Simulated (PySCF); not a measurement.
Gas-phase reaction: 4 C₃H₇ (i-propyl) + 3 O = 3 C₃H₈O (1-propanol) + C₃H₄ (allene)

Method: PySCF energies plus ideal-gas RRHO corrections (1 bar). The comparison is the NASA 1993 polynomial table, which mixes measured and estimated data. S°(298 K) at PBE0/def2-TZVP differs from the NASA 1993 table for C₃H₈O (1-propanol) (-22 J/mol/K); whether the harmonic model or the table's entry is off was not settled. † marks an energy on the PBE0/def2-TZVP geometry and frequencies; other levels use their own. 6-31G* has spherical d functions here. Open shells (unrestricted): C₃H₇ (i-propyl) (multiplicity 2), O (multiplicity 3, electronic degeneracy 9); the rest are closed-shell singlets. Spin-orbit splitting is ignored; it lowers the true energy and changes the entropy of O. B3LYP is the form with VWN-RPA correlation. No R ln 2 is added for the mirror-image form of C₃H₈O (1-propanol). The harmonic model lacks anharmonicity and excited electronic states, which grow with temperature; levels with a mode under 35 cm⁻¹ are left out. Internal rotation in C₃H₇ (i-propyl), C₃H₈O (1-propanol) is treated as a harmonic vibration of one conformer, which makes the entropy rough. The table's entry may be an old estimate for C₃H₇ (i-propyl), C₃H₈O (1-propanol) (not checked at source).

log10 K (1 bar standard state):

```json
[
 {"T (K)": "800", "table": "88.2", "B3LYP/6-31G*": "73.0", "BLYP/def2-TZVP†": "78.8", "HF/def2-TZVP†": "23.7"},
 {"T (K)": "1000", "table": "66.1", "B3LYP/6-31G*": "52.8", "BLYP/def2-TZVP†": "57.3", "HF/def2-TZVP†": "13.3"},
 {"T (K)": "1200", "table": "51.4", "B3LYP/6-31G*": "39.2", "BLYP/def2-TZVP†": "43.0", "HF/def2-TZVP†": "6.3"},
 {"T (K)": "1600", "table": "33.0", "B3LYP/6-31G*": "22.3", "BLYP/def2-TZVP†": "25.1", "HF/def2-TZVP†": "-2.4"},
 {"T (K)": "2000", "table": "22.0", "B3LYP/6-31G*": "12.2", "BLYP/def2-TZVP†": "14.4", "HF/def2-TZVP†": "-7.6"}
]
```
Ten kJ in ΔG° is worth 0.65 decades in K at 800 K and 0.26 at 2000 K.
